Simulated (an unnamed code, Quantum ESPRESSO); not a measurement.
# Work function of Y(0001), 4 layers, one monolayer of Cl on fcc sites, part 3 of 6

How much energy does it take to lift an electron out of Y(0001), 4 layers, one monolayer of Cl on fcc sites, and how far do the settings matter?

Quantum ESPRESSO 7.5; plane-wave DFT, PBE, GBRV ultrasoft pseudopotentials; geometry and cross-check by the unnamed code with PAW datasets.

So far. Step 4 (Electrostatic potential): The vacuum is flat to 1.8 meV/Å, so its level is well defined. Inside the slab the curve depends on the local part of the pseudopotentials; only the vacuum level has a meaning of its own. Step 5 (Density by pp.x): The density integrates to 51.000 electrons, as the 51 of the input ask.

**6. Projected density of states**

Projections on atomic orbitals tell which layers and orbitals hold the states near the zero of energy.

Input file pdos.in:

```
&projwfc
  prefix = 'scf'
  outdir = './out'
  filpdos = 'pdos'
  Emin = -5.649
  Emax = 6.351
  DeltaE = 0.1
  ngauss = 0
  degauss = 0.01
/
```

On the command line:

```sh
> OMP_NUM_THREADS=1 mpirun -n 2 projwfc.x -in pdos.in > pdos.out
```

The program printed:

```text
[banner, memory and clock lines left out]
Program PROJWFC v.7.5 starts

          URL

     ./out/scf.save/

     IMPORTANT: XC functional enforced from input :
     Exchange-correlation= PBE
                           (   1   4   3   4   0   0   0)
     Any further DFT definition will be discarded
     Please, verify this is what you really want

     negative rho (up, down):  1.490E-02 0.000E+00

     Adding external electric field

     Computed dipole along edir(3) :
        Dipole               -0.1549 Ry au,         -0.3936 Debye
        Dipole field         -0.0009 Ry au,

        Potential amp.        0.0907 Ry
        Total length         50.0724 bohr

     Gaussian broadening (read from input): ngauss,degauss=   0    0.010000

     Calling projwave ....

  Problem Sizes
  natomwfc =           56
  nbnd     =           31
  nkstot   =           20
  npwx     =         4694
  nkb      =           90

     Atomic states used for projection
     (read from pseudopotential files):

     state #   1: atom   1 (Y  ), wfc  1 (l=0 m= 1)
     state #   2: atom   1 (Y  ), wfc  2 (l=1 m= 1)
     state #   3: atom   1 (Y  ), wfc  2 (l=1 m= 2)
     state #   4: atom   1 (Y  ), wfc  2 (l=1 m= 3)
     state #   5: atom   1 (Y  ), wfc  3 (l=2 m= 1)
     state #   6: atom   1 (Y  ), wfc  3 (l=2 m= 2)
     state #   7: atom   1 (Y  ), wfc  3 (l=2 m= 3)
     state #   8: atom   1 (Y  ), wfc  3 (l=2 m= 4)
     state #   9: atom   1 (Y  ), wfc  3 (l=2 m= 5)
     state #  10: atom   1 (Y  ), wfc  4 (l=0 m= 1)
     state #  11: atom   1 (Y  ), wfc  5 (l=1 m= 1)
     state #  12: atom   1 (Y  ), wfc  5 (l=1 m= 2)
     state #  13: atom   1 (Y  ), wfc  5 (l=1 m= 3)
     state #  14: atom   2 (Y  ), wfc  1 (l=0 m= 1)
     state #  15: atom   2 (Y  ), wfc  2 (l=1 m= 1)
     state #  16: atom   2 (Y  ), wfc  2 (l=1 m= 2)
     state #  17: atom   2 (Y  ), wfc  2 (l=1 m= 3)
     state #  18: atom   2 (Y  ), wfc  3 (l=2 m= 1)
     state #  19: atom   2 (Y  ), wfc  3 (l=2 m= 2)
     state #  20: atom   2 (Y  ), wfc  3 (l=2 m= 3)
     state #  21: atom   2 (Y  ), wfc  3 (l=2 m= 4)
     state #  22: atom   2 (Y  ), wfc  3 (l=2 m= 5)
     state #  23: atom   2 (Y  ), wfc  4 (l=0 m= 1)
     state #  24: atom   2 (Y  ), wfc  5 (l=1 m= 1)
     state #  25: atom   2 (Y  ), wfc  5 (l=1 m= 2)
     state #  26: atom   2 (Y  ), wfc  5 (l=1 m= 3)
     state #  27: atom   3 (Y  ), wfc  1 (l=0 m= 1)
     state #  28: atom   3 (Y  ), wfc  2 (l=1 m= 1)
     state #  29: atom   3 (Y  ), wfc  2 (l=1 m= 2)
     state #  30: atom   3 (Y  ), wfc  2 (l=1 m= 3)
     state #  31: atom   3 (Y  ), wfc  3 (l=2 m= 1)
     state #  32: atom   3 (Y  ), wfc  3 (l=2 m= 2)
     state #  33: atom   3 (Y  ), wfc  3 (l=2 m= 3)
     state #  34: atom   3 (Y  ), wfc  3 (l=2 m= 4)
     state #  35: atom   3 (Y  ), wfc  3 (l=2 m= 5)
     state #  36: atom   3 (Y  ), wfc  4 (l=0 m= 1)
     state #  37: atom   3 (Y  ), wfc  5 (l=1 m= 1)
     state #  38: atom   3 (Y  ), wfc  5 (l=1 m= 2)
     state #  39: atom   3 (Y  ), wfc  5 (l=1 m= 3)
     state #  40: atom   4 (Y  ), wfc  1 (l=0 m= 1)
     state #  41: atom   4 (Y  ), wfc  2 (l=1 m= 1)
     state #  42: atom   4 (Y  ), wfc  2 (l=1 m= 2)
     state #  43: atom   4 (Y  ), wfc  2 (l=1 m= 3)
     state #  44: atom   4 (Y  ), wfc  3 (l=2 m= 1)
     state #  45: atom   4 (Y  ), wfc  3 (l=2 m= 2)
     state #  46: atom   4 (Y  ), wfc  3 (l=2 m= 3)
     state #  47: atom   4 (Y  ), wfc  3 (l=2 m= 4)
     state #  48: atom   4 (Y  ), wfc  3 (l=2 m= 5)
     state #  49: atom   4 (Y  ), wfc  4 (l=0 m= 1)
     state #  50: atom   4 (Y  ), wfc  5 (l=1 m= 1)
     state #  51: atom   4 (Y  ), wfc  5 (l=1 m= 2)
     state #  52: atom   4 (Y  ), wfc  5 (l=1 m= 3)
     state #  53: atom   5 (Cl ), wfc  1 (l=0 m= 1)
     state #  54: atom   5 (Cl ), wfc  2 (l=1 m= 1)
     state #  55: atom   5 (Cl ), wfc  2 (l=1 m= 2)
     state #  56: atom   5 (Cl ), wfc  2 (l=1 m= 3)

[... projections of each state ...]
Lowdin Charges:

     Atom #   1: total charge =  10.9810, s =  2.4132,
     Atom #   1: total charge =  10.9810, p =  6.7557, pz=  2.2099, px=  2.2729, py=  2.2729,
     Atom #   1: total charge =  10.9810, d =  1.8122, dz2=  0.2718, dxz=  0.3786, dyz=  0.3786, dx2-y2=  0.3916, dxy=  0.3916,
     Atom #   2: total charge =  11.0013, s =  2.3026,
     Atom #   2: total charge =  11.0013, p =  6.8341, pz=  2.2694, px=  2.2823, py=  2.2823,
     Atom #   2: total charge =  11.0013, d =  1.8646, dz2=  0.3913, dxz=  0.3663, dyz=  0.3663, dx2-y2=  0.3704, dxy=  0.3704,
     Atom #   3: total charge =  11.0455, s =  2.3063,
     Atom #   3: total charge =  11.0455, p =  6.8403, pz=  2.2868, px=  2.2768, py=  2.2768,
     Atom #   3: total charge =  11.0455, d =  1.8989, dz2=  0.4529, dxz=  0.3666, dyz=  0.3666, dx2-y2=  0.3564, dxy=  0.3564,
     Atom #   4: total charge =  10.9710, s =  2.2729,
     Atom #   4: total charge =  10.9710, p =  6.8848, pz=  2.2908, px=  2.2970, py=  2.2970,
     Atom #   4: total charge =  10.9710, d =  1.8134, dz2=  0.3564, dxz=  0.3578, dyz=  0.3578, dx2-y2=  0.3707, dxy=  0.3707,
     Atom #   5: total charge =   6.9451, s =  1.6979,
     Atom #   5: total charge =   6.9451, p =  5.2472, pz=  1.7744, px=  1.7364, py=  1.7364,
     Atom #   5: total charge =   6.9451, d =  0.0000, dz2=  0.0000, dxz=  0.0000, dyz=  0.0000, dx2-y2=  0.0000, dxy=  0.0000,
     Spilling Parameter:   0.0011
```

Hardware: 2 MPI ranks of Arm Neoverse V2, shared host.

Numbers from this step:

* spilling of the projection: 0.0011

Projected DOS an atom over height of the atomic layer and energy from the Fermi level. Columns are the atomic layers from the bottom up.

Ten even steps from '_' (0.00 states/eV) to '@' (3.64 states/eV), each cell a mean:
```
------::__
@@----::__
**++++==__
======--__
::::--::__
------..__
..::::____
......____
__..______
......____
__________
__________
________++
______..%%
______..@@
______..**
________--
__________
__________
__________
__________
__________
```
Columns: height of the atomic layer (Å) from 8.3 to 18.7 (not evenly spaced); rows upwards: energy from the Fermi level (eV) from -8.00 to 0.900.

The atomic orbitals miss 0.1 % of the occupied states; for empty states the projections can miss much more.

**7. Ground state: open boundaries by the effective screening medium**

The effective screening medium with bc1 puts vacuum on both sides and removes the images along the normal. The slab must sit about z = 0, symmetry is kept, and the .esm1 file holds the planar potential.

Input file esm.in:

```
&control
  prefix = 'esm'
  outdir = './out'
  pseudo_dir = './pseudo'
  calculation = 'scf'
  tprnfor = .true.
/
&system
  ibrav = 0
  nat = 5
  ntyp = 2
  ecutwfc = 40
  ecutrho = 200
  occupations = 'smearing'
  smearing = 'mv'
  degauss = 0.02
  assume_isolated = 'esm'
  esm_bc = 'bc1'
/
&electrons
  conv_thr = 1e-07
  mixing_beta = 0.4
  electron_maxstep = 120
  mixing_mode = 'local-TF'
/
ATOMIC_SPECIES
  Y   88.9058  y_pbe_v1.4.uspp.F.UPF
  Cl  35.4500  cl_pbe_v1.4.uspp.F.UPF
CELL_PARAMETERS angstrom
  3.64999999999238 0.00000000000000 0.00000000000000
  1.82499999999619 3.16099272380660 0.00000000000000
  0.00000000000000 0.00000000000000 27.60122500000000
ATOMIC_POSITIONS crystal
  Y   0.666666666667 0.666666666667 -0.188375361490
  Y   -0.000000000000 -0.000000000000 -0.084500442890
  Y   0.666666666667 0.666666666667 0.020052949358
  Y   -0.000000000000 -0.000000000000 0.123629103872
  Cl  0.333333333333 0.333333333333 0.188375361490
K_POINTS automatic
  6 6 1 0 0 0
```

On the command line:

```sh
> OMP_NUM_THREADS=1 mpirun -n 2 pw.x -nk 2 -in esm.in > esm.out
```

The program printed:

```text
[banner, memory and clock lines left out]
Program PWSCF v.7.5 starts
[citation notice left out]

[...]
Message from routine setup:
[...]
bravais-lattice index     =            0
     lattice parameter (alat)  =       6.8975  a.u.
     unit-cell volume          =    2149.0243 (a.u.)^3
     number of atoms/cell      =            5
     number of atomic types    =            2
     number of electrons       =        51.00
     number of Kohn-Sham states=           31
     kinetic-energy cutoff     =      40.0000  Ry
     charge density cutoff     =     200.0000  Ry
     scf convergence threshold =      1.0E-07
     mixing beta               =       0.4000
     number of iterations used =            8  local-TF  mixing
     Exchange-correlation=  SLA  PW   PBX  PBC
                           (   1   4   3   4   0   0   0)

     Effective Screening Medium Method
     Boundary Conditions: Vacuum-Slab-Vacuum
     total charge in unit cell        =   0.0000
     grid points for fit at edges     =        4

[...]
PseudoPot. # 1 for Y  read from file:
     ./pseudo/y_pbe_v1.4.uspp.F.UPF
     Pseudo is Ultrasoft + core correction, Zval = 11.0
     Generated by new atomic code, or converted to UPF format
     Using radial grid of  885 points,  6 beta functions with:
                l(1) =   0
                l(2) =   0
                l(3) =   1
                l(4) =   1
                l(5) =   2
                l(6) =   2
     Q(r) pseudized with  8 coefficients,  rinner =    1.200   1.200   1.200
                                                       1.200   1.200

     PseudoPot. # 2 for Cl read from file:
     ./pseudo/cl_pbe_v1.4.uspp.F.UPF
     Pseudo is Ultrasoft + core correction, Zval =  7.0
     Generated by new atomic code, or converted to UPF format
     Using radial grid of  909 points,  6 beta functions with:
                l(1) =   0
                l(2) =   0
                l(3) =   1
                l(4) =   1
                l(5) =   2
                l(6) =   2
     Q(r) pseudized with  8 coefficients,  rinner =    1.300   1.300   1.300
                                                       1.300   1.300

     atomic species   valence    mass     pseudopotential
     Y                11.00    88.90580     Y ( 1.00)
     Cl                7.00    35.45000     Cl( 1.00)

      6 Sym. Ops. (no inversion) found

[...]
number of k points=     7  Marzari-Vanderbilt smearing, width (Ry)=  0.0200
[...]
Dense  grid:   102583 G-vectors     FFT dimensions: (  32,  32, 240)

     Smooth grid:    73219 G-vectors     FFT dimensions: (  27,  27, 216)

     Initial potential from superposition of free atoms

     starting charge      50.9821, renormalised to      51.0000

     negative rho (up, down):  1.521E-02 0.000E+00
     Starting wfcs are   56 randomized atomic wfcs

     Self-consistent Calculation

     iteration #  1     ecut=    40.00 Ry     beta= 0.40
     Davidson diagonalization with overlap
     ethr =  1.00E-02,  avg # of iterations =  1.0

     negative rho (up, down):  1.530E-02 0.000E+00

     total energy              =    -404.65378869 Ry
     estimated scf accuracy    <       1.16055351 Ry

     iteration #  2     ecut=    40.00 Ry     beta= 0.40
[...]
negative rho (up, down):  1.600E-02 0.000E+00

[...]
total energy              =    -404.63001652 Ry
     estimated scf accuracy    <       0.51727880 Ry

     iteration #  3     ecut=    40.00 Ry     beta= 0.40
[...]
negative rho (up, down):  1.576E-02 0.000E+00

[...]
total energy              =    -404.66727855 Ry
     estimated scf accuracy    <       0.07429636 Ry

     iteration #  4     ecut=    40.00 Ry     beta= 0.40
[...]
c_bands:  2 eigenvalues not converged
[...]
negative rho (up, down):  1.553E-02 0.000E+00

[...]
total energy              =    -404.72775289 Ry
     estimated scf accuracy    <       0.07730716 Ry

     iteration #  5     ecut=    40.00 Ry     beta= 0.40
[...]
negative rho (up, down):  1.583E-02 0.000E+00

[...]
total energy              =    -404.73674410 Ry
     estimated scf accuracy    <       0.07562102 Ry

     iteration #  6     ecut=    40.00 Ry     beta= 0.40
[...]
negative rho (up, down):  1.602E-02 0.000E+00

[...]
total energy              =    -404.74209515 Ry
     estimated scf accuracy    <       0.10968117 Ry

[...]
iteration # 37     ecut=    40.00 Ry     beta= 0.40
[...]
negative rho (up, down):  1.498E-02 0.000E+00

[...]
total energy              =    -404.72194179 Ry
     estimated scf accuracy    <       0.00000078 Ry

     iteration # 38     ecut=    40.00 Ry     beta= 0.40
[...]
negative rho (up, down):  1.499E-02 0.000E+00

[...]
total energy              =    -404.72193772 Ry
     estimated scf accuracy    <       0.00000014 Ry

     iteration # 39     ecut=    40.00 Ry     beta= 0.40
[...]
negative rho (up, down):  1.499E-02 0.000E+00

[...]
total energy              =    -404.72194022 Ry
     estimated scf accuracy    <       0.00000018 Ry

     iteration # 40     ecut=    40.00 Ry     beta= 0.40
[...]
negative rho (up, down):  1.497E-02 0.000E+00

[...]
End of self-consistent calculation

          k = 0.0000 0.0000 0.0000 (  9063 PWs)   bands (ev):

   -47.1210 -46.9539 -46.5867 -46.5090 -27.1970 -27.0901 -26.8909 -26.8909
   -26.7613 -26.7613 -26.6686 -26.3904 -26.3904 -26.3846 -26.3232 -26.3232
   -20.5093  -9.5022  -8.2332  -7.9486  -7.9486  -7.3671  -6.3049  -5.0576
    -3.8033  -3.2366  -2.7973  -2.3809  -2.3795  -2.2628  -2.2617

          k = 0.0000 0.1925 0.0000 (  9124 PWs)   bands (ev):

   -47.1125 -46.9448 -46.5775 -46.5014 -27.1791 -27.0609 -26.9854 -26.9124
   -26.8739 -26.7844 -26.6525 -26.4898 -26.4142 -26.4066 -26.3749 -26.3415
   -20.4362  -9.2789  -8.5492  -8.0417  -7.6888  -6.8622  -5.8241  -4.7999
    -3.8240  -3.6322  -3.0770  -3.0304  -2.7782  -2.3717  -2.0053

[...]
the Fermi energy is    -3.9433 ev

!    total energy              =    -404.72194724 Ry
     estimated scf accuracy    <       0.00000006 Ry
     smearing contrib. (-TS)   =      -0.00385636 Ry
     internal energy E=F+TS    =    -404.71809088 Ry

     The total energy is F=E-TS. E is the sum of the following terms:
     one-electron contribution =    6274.44091593 Ry
     hartree contribution      =   -3147.75102248 Ry
     xc contribution           =    -118.76309118 Ry
     ewald contribution        =   -3412.64489314 Ry

     convergence has been achieved in  40 iterations

     negative rho (up, down):  1.497E-02 0.000E+00

     Forces acting on atoms (cartesian axes, Ry/au):

     atom    1 type  1   force =    -0.00000000   -0.00000000    0.00660425
     atom    2 type  1   force =     0.00000000    0.00000000   -0.00563150
     atom    3 type  1   force =    -0.00000000   -0.00000000   -0.00034868
     atom    4 type  1   force =     0.00000000    0.00000000   -0.00141304
     atom    5 type  2   force =     0.00000000    0.00000000    0.00004270

     Total force =     0.008801     Total SCF correction =     0.001430
     SCF correction compared to forces is large: reduce conv_thr to get better values

[...]
```

Hardware: 2 MPI ranks.

Numbers from this step:

```
Fermi energy                                                   : -3.943 eV
vacuum line at the lower end of the cell, over the Fermi level : 3.305 eV
vacuum line at the upper end of the cell, over the Fermi level : 4.582 eV
```

The potential energy, planar mean oscillates, so the rows of the table below give means over windows of 2.88 Å about each position, cut where the curve ends. Its maxima inside the range that stand out by 2 % of the span (Å: eV): -3.8: 0.955, -0.9: 0.755, 2.0: 0.953, 4.5: -3.33. Its minima: -5.2: -20.4, -2.3: -20.0, 0.6: -20.0, 3.5: -20.4, 5.2: -12.0.

Electrostatic potential energy of an electron; zero at the Fermi level. The potential energy, planar mean by z; means over each step:

```tsv
z (Å)	potential energy, planar mean (eV)
-12.36	3.30
-9.48	3.28
-6.60	-3.08
-3.72	-7.40
-0.84	-7.32
2.04	-7.45
4.92	-6.61
7.80	4.50
10.68	4.58
13.56	4.58
```

The vacuum levels are read from the outermost 0.7 Å of the cell on either side.

The run needed 40 iterations to bring the estimated error under 1e-07 Ry; the largest force on any atom, held or free, is 0.17 eV/Å.

The upper level is 4.582 eV against 4.588 eV from the periodic run.

[end of part 3 of 6]

[Logs are printed without paths, hosts, clocks, repeated set-up lines and the standing remarks that a program may print on its own settings, such as how far it seeks lower states.]

[Hosts, paths, dates, database ids (printed as entryN), source tags and the programs' standing remarks are cut or masked in the printed files.]

[Maps of the electrostatic potential energy from the unnamed code leave out the sawtooth potential of an applied field or a dipole correction, so their vacuum need not be flat; planar profiles and work functions include it.]
